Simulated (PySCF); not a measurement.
Gas-phase reaction: 2 SiF₂(OH)₂ + 4 H₂ → 2 SiH₂F + 4 H₂O + F₂

Computed with PySCF and rigid-rotor harmonic-oscillator thermochemistry at 1 bar. † marks an energy on the PBE0/def2-TZVP geometry and frequencies; other levels use their own. CCSD(T) freezes the core. Open shells (unrestricted): SiH₂F (multiplicity 2); the rest are closed-shell singlets. B3LYP is the form with VWN-RPA correlation. SiF₂(OH)₂, SiH₂F: computed as isolated molecules; such fragments, hydroxides, amides, oligomers or adducts are transient or little studied in the gas. CCSD(T) isn't extrapolated to the basis-set limit.

PBE0/def2-TZVP gives ΔH°(298 K) = 1565 kJ.

Problem. What do B3LYP/def2-TZVP†, PBE0/def2-QZVP†, CCSD(T)/def2-TZVPP† give?

Solution. B3LYP/def2-TZVP†: 1581 kJ; PBE0/def2-QZVP†: 1548 kJ; CCSD(T)/def2-TZVPP†: 1612 kJ. For scale, ΔH°(298 K) is 1565 kJ at this level, 1647 kJ at ωB97M-V/def2-TZVP†, and runs from 1372 to 1698 kJ over the 20 levels computed († marks an energy on the PBE0/def2-TZVP geometry).
